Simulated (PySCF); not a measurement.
Gas-phase reaction: 2 SiHCl2 + 4 F + 2 SiCl4 = 4 SiCl3F + H2

Energies from PySCF, thermal terms from the rigid-rotor harmonic-oscillator model, ideal gas at 1 bar. † marks an energy on the PBE0/def2-TZVP geometry and frequencies; other levels use their own. 6-31G* has spherical d functions here. Open shells (unrestricted): SiHCl2 (multiplicity 2), F (multiplicity 2, electronic degeneracy 6); the rest are closed-shell singlets. Spin-orbit splitting is ignored; it lowers the true energy and changes the entropy of F. B3LYP is the form with VWN-RPA correlation. SiHCl2: computed as isolated molecules; such fragments, hydroxides, amides, oligomers or adducts are transient or little studied in the gas. The harmonic model lacks anharmonicity and excited electronic states, which grow with temperature; levels with a mode under 35 cm⁻¹ are left out.

```csv
level,"ΔE electronic, kJ","ΔH°(298 K), kJ","ΔS°(298 K), J/K","ΔG°(1400 K), kJ"
B3LYP/6-31G*,-2194,-2180,-443,-1560
BLYP/def2-TZVP†,-2214,-2201,-442,-1583
HF/6-31G*,-1639,-1627,-446,-1003
M06-2X/def2-TZVP†,-2268,-2255,-442,-1637
PBE/def2-TZVP†,-2251,-2239,-442,-1620
PBE0/def2-QZVP†,-2192,-2179,-442,-1560
PBE0/def2-SVP†,-2116,-2103,-442,-1484
PBE0/def2-TZVP,-2183,-2170,-442,-1552
r2SCAN/def2-TZVP†,-2240,-2227,-442,-1608
LDA/def2-TZVP†,-2578,-2565,-442,-1946
ωB97X-V/def2-TZVP†,-2255,-2242,-442,-1623
```
ΔH° is lowest at LDA/def2-TZVP† and highest at HF/6-31G*. No reference value is set beside these.
